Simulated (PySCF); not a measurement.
Gas-phase reaction: 2 GeH2 + F2 + H2 = 2 GeH3F

Energies from PySCF, thermal terms from the rigid-rotor harmonic-oscillator model, ideal gas at 1 bar. † marks an energy on the PBE0/def2-TZVP geometry and frequencies. CCSD(T) freezes the core. All species are closed-shell singlets. B3LYP is the form with VWN-RPA correlation. Ge: all electrons, no relativistic terms. GeH2: computed as isolated molecules; such fragments, hydroxides, amides, oligomers or adducts are transient or little studied in the gas. CCSD(T) isn't extrapolated to the basis-set limit; its ΔH°(298 K) is -950.5 kJ in def2-SVP and -979.0 kJ in def2-TZVPP. The harmonic model lacks anharmonicity and excited electronic states, which grow with temperature; levels with a mode under 35 cm⁻¹ are left out.

ΔH° and ΔS° at 298 K: B3LYP/def2-TZVP† -928 kJ, -269 J/K; CCSD(T)/def2-SVP† -950 kJ, -269 J/K; CCSD(T)/def2-TZVPP† -979 kJ, -269 J/K.

Problem. With the heat capacities included, give log10 K (1 bar) at 800, 1200, 1800, 2000, 2500 K from B3LYP/def2-TZVP†, CCSD(T)/def2-SVP†, CCSD(T)/def2-TZVPP†.

Solution. 
| T (K) | B3LYP/def2-TZVP† | CCSD(T)/def2-SVP† | CCSD(T)/def2-TZVPP† |
|---|---|---|---|
| 800 | 46.3 | 47.8 | 49.7 |
| 1200 | 26.1 | 27.1 | 28.4 |
| 1800 | 12.8 | 13.5 | 14.3 |
| 2000 | 10.2 | 10.8 | 11.5 |
| 2500 | 5.5 | 6.0 | 6.5 |
